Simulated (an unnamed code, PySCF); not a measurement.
Reaction (SMILES): CCC(O)CC -> [CH2]CC(O)CC + H atom (the C-H bond at the site shown breaks; other sites are not compared here)
Geometries: B3LYP-D3(BJ)/def2-TZVP minima from the unnamed code, one conformer each, not searched for the lowest.

Property: bond dissociation energy (enthalpy at 298 K, with B3LYP-D3(BJ) rigid-rotor harmonic-oscillator terms from PySCF), in kcal/mol. Correlated levels leave the core frozen unless marked. Open shells are spin-unrestricted. No spin-orbit coupling. Non-relativistic unless marked X2C. Basis-set limits of correlation are two-point, X^-3; Hartree-Fock from the larger set. [CCSD(T)-MP2]/basis is that difference in the basis named.

```csv
level,program,bond dissociation energy (kcal/mol)
SVWN5/def2-TZVPD,unnamed code,108.9
PBE0/STO-3G,unnamed code,128.9
PBE0/6-31G*,unnamed code,98.8
PBE0/def2-QZVPP,unnamed code,97.1
CAM-B3LYP-D3(BJ)/def2-TZVPD,unnamed code + dftd3,99.4
LC-wPBE-D4/def2-TZVPD,unnamed code + dftd4,…
B2PLYP-D4/def2-TZVPD,unnamed code + dftd4,98.9
CCSD/6-31G,unnamed code,…
CCSD/cc-pVTZ,unnamed code,99.5
X2C-CCSD(T)/cc-pVTZ-DK,unnamed code,…
CCSD(T) with core electrons/cc-pwCVTZ,unnamed code,…
"RI-MP2/CBS(cc-pVTZ,cc-pVQZ)+[CCSD(T)-MP2]/cc-pVTZ",unnamed code,101.9
```

**Question.** Fill in the missing entries.

**Answer.** 
- LC-wPBE-D4/def2-TZVPD, bond dissociation energy (kcal/mol): 97.2
- CCSD/6-31G, bond dissociation energy (kcal/mol): 90.0
- X2C-CCSD(T)/cc-pVTZ-DK, bond dissociation energy (kcal/mol): 100.4
- CCSD(T) with core electrons/cc-pwCVTZ, bond dissociation energy (kcal/mol): 100.5
